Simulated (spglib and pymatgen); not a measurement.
This cell was written in a non-standard basis with a shifted origin.

```
CELL_PARAMETERS angstrom
      3.39133     4.71004     0.13107
      1.51700    -5.52336    -0.94548
     -0.18933     2.94812    -4.08524
ATOMIC_POSITIONS crystal
  Pb 0.96847 0.28549 0.02365
  Pb 0.46847 0.78549 0.52365
  Yb 0.21847 0.03549 0.27365
  Yb 0.71847 0.53549 0.77365
```

Question: Find the space group, the conventional cell and the occupied Wyckoff positions.

Answer: Tetragonal, point group 4/mmm, Pearson symbol tP2; the primitive cell holds 2 atoms. Sites, in one of the equivalent choices of origin:

Space group P4/mmm (No. 123); a = 3.565 Å, b = 3.565 Å, c = 4.582 Å, α = 90.00°, β = 90.00°, γ = 90.00°

| atom | site | symmetry | x | y | z |
|---|---|---|---|---|---|
| Yb | 1d | 4/mmm | 0.5000 | 0.5000 | 0.5000 |
| Pb | 1a | 4/mmm | 0.0000 | 0.0000 | 0.0000 |

Structure: Materials Project mp-2673, relaxed with DFT. (spglib and pymatgen; tolerance 0.01 Å.)
